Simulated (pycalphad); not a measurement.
Source of the numbers: pycalphad with the COST 507 light-alloy database (1999); pressure 1 atm. These are 1990s assessments: newer ones move some temperatures and phases. Kinetics are ignored, which matters at the lower temperatures.

Molar enthalpy of Ti-0.41Al (at.%) in equilibrium (SER reference):

```json
[
 {"T (°C)": "1827", "H (kJ/mol)": "76.92", "phases": "liquid"},
 {"T (°C)": "1727", "H (kJ/mol)": "72.29", "phases": "liquid"},
 {"T (°C)": "1677", "H (kJ/mol)": "69.98", "phases": "liquid"},
 {"T (°C)": "1627", "H (kJ/mol)": "53.83", "phases": "bcc"},
 {"T (°C)": "1577", "H (kJ/mol)": "52.00", "phases": "bcc"},
 {"T (°C)": "1527", "H (kJ/mol)": "50.20", "phases": "bcc"},
 {"T (°C)": "1427", "H (kJ/mol)": "46.70", "phases": "bcc"},
 {"T (°C)": "1327", "H (kJ/mol)": "43.34", "phases": "bcc"},
 {"T (°C)": "1227", "H (kJ/mol)": "40.09", "phases": "bcc"},
 {"T (°C)": "1127", "H (kJ/mol)": "36.95", "phases": "bcc"},
 {"T (°C)": "1027", "H (kJ/mol)": "33.89", "phases": "bcc"},
 {"T (°C)": "927", "H (kJ/mol)": "30.91", "phases": "bcc"},
 {"T (°C)": "827", "H (kJ/mol)": "23.52", "phases": "hcp"},
 {"T (°C)": "727", "H (kJ/mol)": "20.19", "phases": "hcp"},
 {"T (°C)": "627", "H (kJ/mol)": "16.95", "phases": "hcp"},
 {"T (°C)": "527", "H (kJ/mol)": "13.81", "phases": "hcp"},
 {"T (°C)": "427", "H (kJ/mol)": "10.75", "phases": "hcp"},
 {"T (°C)": "327", "H (kJ/mol)": "7.80", "phases": "hcp"},
 {"T (°C)": "227", "H (kJ/mol)": "4.94", "phases": "hcp"}
]
```

Cooling from 1677 °C to 1627 °C, across the freezing range, releases 16.1 kJ/mol, or 338 J/g. The slope is 46 J/(mol K) in the liquid and 37 J/(mol K) just below the solidus, where it includes any heat of precipitation. Liquidus 1669 °C, solidus 1669 °C. Changes were sought between steps of 50 K, so a narrower field can be missed.
